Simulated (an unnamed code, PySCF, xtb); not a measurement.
Bonds broken one at a time in the series HO-X. Isolated molecules, 0 K electronic values unless said otherwise. One relaxed conformer stands for each flexible species; it need not be the lowest. Strings in code marks are SMILES.

Quantity: homolytic bond dissociation enthalpy at 298 K (no spin–orbit term), in kcal/mol. Enthalpy corrections at 298 K come from GFN2-xTB frequencies (xtb).

Level 1: PBE-D3(BJ)/def2-TZVP // B3LYP-D3(BJ)/def2-TZVP (PySCF)
Level 2: PBE/6-31G* // B3LYP-D3(BJ)/def2-TZVP (PySCF)
Level 3: HF/3-21G // B3LYP-D3(BJ)/def2-TZVP (PySCF)
Level 4: HF/cc-pVTZ // B3LYP-D3(BJ)/def2-TZVP (unnamed code)

```csv
species,level 2,level 3,level 4
"C–O bond of `O=CO` (O–C–O–H torsion 0°), giving `[CH]=O` and `[OH]`",117.8,74.3,76.3
"C–C bond of `CCO` (C–C–O–H torsion 59°), giving `[CH2]O` and `[CH3]`",88.2,60.8,57.7
"C–C bond of `CC(C)O` (C–C–O–H torsion 178°), giving `C[CH]O` (C–C–O–H torsion 177°) and `[CH3]`",85.6,60.4,56.2
"C–O bond of `CO`, giving `[CH3]` and `[OH]`",97.4,47.4,52.4
"C–Si bond of `C[Si](C)(C)O` (C–Si–O–H torsion 60°), giving `C[Si](C)O` (C–Si–O–H torsion 177°) and `[CH3]`",88.9,71.5,65.7
"O–Si bond of `O[SiH3]`, giving `[OH]` and `[SiH3]`",116.6,77.2,89.1
"Si–O bond of `C[Si](C)(C)O` (C–Si–O–H torsion 60°), giving `C[Si](C)C` and `[OH]`",124.4,93.2,95.9
"C–O bond of `CCO` (C–C–O–H torsion 59°), giving `[CH2]C` and `[OH]`",97.7,50.3,54.3
"O–S bond of `OS` (H–O–S–H torsion 91°), giving `[OH]` and `[SH]`",72.4,11.7,27.0
```

Question: What does level 1 give for each?

Answer: 
- C–O bond of `O=CO` (O–C–O–H torsion 0°), giving `[CH]=O` and `[OH]`: 113.9
- C–C bond of `CCO` (C–C–O–H torsion 59°), giving `[CH2]O` and `[CH3]`: 85.0
- C–C bond of `CC(C)O` (C–C–O–H torsion 178°), giving `C[CH]O` (C–C–O–H torsion 177°) and `[CH3]`: 83.2
- C–O bond of `CO`, giving `[CH3]` and `[OH]`: 95.0
- C–Si bond of `C[Si](C)(C)O` (C–Si–O–H torsion 60°), giving `C[Si](C)O` (C–Si–O–H torsion 177°) and `[CH3]`: 89.0
- O–Si bond of `O[SiH3]`, giving `[OH]` and `[SiH3]`: 120.4
- Si–O bond of `C[Si](C)(C)O` (C–Si–O–H torsion 60°), giving `C[Si](C)C` and `[OH]`: 126.9
- C–O bond of `CCO` (C–C–O–H torsion 59°), giving `[CH2]C` and `[OH]`: 95.4
- O–S bond of `OS` (H–O–S–H torsion 91°), giving `[OH]` and `[SH]`: 76.1
